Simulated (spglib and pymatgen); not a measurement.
Space group P6/mmm (No. 191); a = 3.032 Å, b = 3.032 Å, c = 10.270 Å, α = 90.00°, β = 90.00°, γ = 120.00°

```tsv
atom	site	symmetry	x	y	z
Al	1a	6/mmm	0.0000	0.0000	0.0000
Nb	2e	6mm	0.0000	0.0000	0.3343
B	4h	3m.	0.3333	0.6667	0.1567
B	2d	-6m2	0.3333	0.6667	0.5000
```

Describe the stacking of atomic layers parallel to (001) and the surface mesh of an ideal cut.

Surface mesh 3.032 Å × 3.032 Å, angle 120.0°, area 7.96 Å². The stacking repeats (up to a lateral shift) every 10.270 Å. Layers (atoms within 0.1 Å grouped), per mesh:

| layer | height (Å) | atoms | gap to next (Å) |
|---|---|---|---|
| 1 | 0.00 | B2 | 1.61 |
| 2 | 1.61 | Al | 1.61 |
| 3 | 3.22 | B2 | 1.82 |
| 4 | 5.04 | Nb | 1.70 |
| 5 | 6.74 | B2 | 1.70 |
| 6 | 8.45 | Nb | 1.82 |

The structure is the DFT-relaxed one (GGA, GGA+U or r2SCAN) of Materials Project entry mp-1220697. Worked out with spglib and pymatgen to 0.01 Å.
